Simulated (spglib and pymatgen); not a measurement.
**Zr₄Os₂N: one structure**

```
CELL_PARAMETERS angstrom
      0.00000     6.19845     6.19845
      6.19845     0.00000     6.19845
      6.19845     6.19845     0.00000
ATOMIC_POSITIONS crystal
  Zr 0.12500 0.62500 0.62500
  Zr 0.62500 0.62500 0.12500
  Zr 0.62500 0.12500 0.62500
  Zr 0.62500 0.62500 0.62500
  Zr 0.81489 0.81489 0.18511
  Zr 0.06489 0.06489 0.43511
  Zr 0.18511 0.18511 0.81489
  Zr 0.43511 0.43511 0.06489
  Zr 0.18511 0.81489 0.81489
  Zr 0.43511 0.06489 0.06489
  Zr 0.81489 0.18511 0.18511
  Zr 0.06489 0.43511 0.43511
  Zr 0.81489 0.18511 0.81489
  Zr 0.06489 0.43511 0.06489
  Zr 0.18511 0.81489 0.18511
  Zr 0.43511 0.06489 0.43511
  Os 0.75941 0.41353 0.41353
  Os 0.83647 0.83647 0.49059
  Os 0.41353 0.75941 0.41353
  Os 0.83647 0.83647 0.83647
  Os 0.41353 0.41353 0.41353
  Os 0.83647 0.49059 0.83647
  Os 0.41353 0.41353 0.75941
  Os 0.49059 0.83647 0.83647
  N  0.62500 0.12500 0.12500
  N  0.12500 0.12500 0.62500
  N  0.12500 0.62500 0.12500
  N  0.12500 0.12500 0.12500
```

Q: Write the same structure as an XYZ file.

A: 
```xyz
28
Lattice="0.0000 6.1985 6.1985 6.1985 0.0000 6.1985 6.1985 6.1985 0.0000" Properties=species:S:1:pos:R:3 pbc="T T T"
Zr     7.7481     4.6488     4.6488
Zr     4.6488     4.6488     7.7481
Zr     4.6488     7.7481     4.6488
Zr     7.7481     7.7481     7.7481
Zr     6.1985     6.1985    10.1021
Zr     3.0992     3.0992     0.8044
Zr     6.1985     6.1985     2.2948
Zr     3.0992     3.0992     5.3940
Zr    10.1021     6.1985     6.1985
Zr     0.8044     3.0992     3.0992
Zr     2.2948     6.1985     6.1985
Zr     5.3940     3.0992     3.0992
Zr     6.1985    10.1021     6.1985
Zr     3.0992     0.8044     3.0992
Zr     6.1985     2.2948     6.1985
Zr     3.0992     5.3940     3.0992
Os     5.1265     7.2704     7.2704
Os     8.2257     8.2257    10.3696
Os     7.2704     5.1265     7.2704
Os    10.3696    10.3696    10.3696
Os     5.1265     5.1265     5.1265
Os     8.2257    10.3696     8.2257
Os     7.2704     7.2704     5.1265
Os    10.3696     8.2257     8.2257
N      1.5496     4.6488     4.6488
N      4.6488     4.6488     1.5496
N      4.6488     1.5496     4.6488
N      1.5496     1.5496     1.5496
```

Coordinates from mp-1194500 of the Materials Project (computed, not measured). Worked out with spglib and pymatgen to 0.01 Å.
